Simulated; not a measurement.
Input (CCSD(T)/cc-pV(D+d)Z):
A basis named .json is the Basis Set Exchange file of that set.

Input for the program:
```yaml
crystal:
  periodic: [false, false, false]
  atoms:
    - {symbol: Si, position_ang: [-0.00000000, -0.00000000, -1.15618668]}
    - {symbol: Si, position_ang: [0.00000000, 0.00000000, 0.97977660]}
    - {symbol: H, position_ang: [0.00000000, 0.00000000, 2.46974113]}
basis:
  gaussian:
    orbitals: cc-pV_D+d_Z.json
magnetization: {spin_polarized: true, initial_magnetization: 1}
correlation: {method: ccsd_t, electrons: outside_noble_gas}
```

End of the output:

```
mean field evaluation 256: about -15733.4935 eV, gradient 2.6e0 eV
mean field evaluation 288: about -15733.8724 eV, gradient 6.5e-1 eV
mean field evaluation 320: about -15733.9328 eV, gradient 8.9e-2 eV
mean field evaluation 352: about -15731.0620 eV, gradient 8.8e0 eV
mean field evaluation 384: about -15733.3531 eV, gradient 2.4e-3 eV
mean field evaluation 416: about -15735.4514 eV, gradient 1.8e-3 eV
mean field evaluation 448: about -15733.9018 eV, gradient 1.9e-1 eV
mean field evaluation 480: about -15733.9337 eV, gradient 9.5e-3 eV
mean field evaluation 512: about -15733.7636 eV, gradient 7.2e-4 eV
mean field evaluation 544: about -15735.4506 eV, gradient 2.5e-2 eV
mean field -15737.13027531 eV, -578.3288706077 hartree, gradient 2.6e-6 eV, S^2 1.204709; 15 other end points of the search recorded, 0 dependent functions left out
determinant -15737.13027531 eV, -578.3288706077 hartree, with singles and doubles -15742.25458372 eV, -578.5171854682 hartree
determinant -15737.01619086 eV, -578.3246780815 hartree, with singles and doubles -15742.25573147 eV, -578.5172276475 hartree
determinant -15735.45142155 eV, -578.2671738700 hartree, with singles and doubles -15740.02449274 eV, -578.4352311365 hartree
determinant -15735.09832608 eV, -578.2541978508 hartree, with singles and doubles -15740.31336236 eV, -578.4458468990 hartree
determinant -15734.76004483 eV, -578.2417662442 hartree, with singles and doubles -15740.46226488 eV, -578.4513189658 hartree
determinant -15733.93372070 eV, -578.2113993923 hartree, with singles and doubles -15738.80162129 eV, -578.3902914394 hartree
determinant -15733.90452690 eV, -578.2103265400 hartree, with singles and doubles -15738.93109706 eV, -578.3950495863 hartree
determinant -15733.76364895 eV, -578.2051493709 hartree, with singles and doubles -15739.63485118 eV, -578.4209120732 hartree
determinant -15733.75623877 eV, -578.2048770517 hartree, with singles and doubles -15738.77288695 eV, -578.3892354720 hartree
determinant -15737.13027531 eV, -578.3288706077 hartree, with singles and doubles -15742.26411476 eV, -578.5175357275 hartree
determinant -15737.01619086 eV, -578.3246780815 hartree, with singles and doubles -15742.26491168 eV, -578.5175650138 hartree
10 core orbitals not correlated
reference -15737.01619086 eV, -578.3246780815 hartree; 5, 4 occupied and 36, 37 virtual orbitals, 558 factors
second order -4.09627114 eV of doubles, -0.00000000 eV of singles
coupled cluster: 0.11 GiB planned
cycle   1  -5.24872133 eV  change   -5.1e-7 eV  update   2.3e-6
coupled cluster: 0.11 GiB planned
perturbative correction -0.29384773 eV, -0.0107987050 hartree
Total energy: -15742.55875993 eV, -578.5283637377 hartree
```

It need not be the lowest isomer of its formula.

The determinant is spin-contaminated: <S^2> is 1.07 against 0.75 for a pure state.
